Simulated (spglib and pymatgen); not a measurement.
Space group Pmc2₁ (No. 26); a = 15.766 Å, b = 5.662 Å, c = 5.767 Å, α = β = γ = 90.00°

```csv
atom,site,symmetry,x,y,z
Nb,4c,1,0.3752,0.2447,0.2335
Nb,4c,1,0.1252,0.2436,0.2998
Ag,4c,1,0.2503,0.7436,0.2625
Ag,2b,m..,0.5000,0.7407,0.2418
Ag,2a,m..,0.0000,0.7408,0.2897
O,4c,1,0.2501,0.3160,0.2658
O,2b,m..,0.5000,0.1845,0.2864
O,4c,1,0.3925,0.5299,0.4942
O,4c,1,0.3578,0.0294,0.5484
O,2a,m..,0.0000,0.1992,0.2407
O,4c,1,0.1405,0.0404,0.9714
O,4c,1,0.1099,0.5432,0.0488
```

### Question
Do the factor-group analysis of the Γ-point phonons.

### Answer
Point group mm2, 40 atoms in the primitive cell, 120 modes. Γ = 32A1 + 28A2 + 28B1 + 32B2. Acoustic: A1 + B1 + B2. IR active: 31A1 + 27B1 + 31B2. Raman active: 31A1 + 28A2 + 27B1 + 31B2. Silent: none. (Labels as in phonopy's character tables, standard setting.)

Coordinates from mp-1203481 of the Materials Project (computed, not measured). By spglib and pymatgen, symprec 0.01 Å.
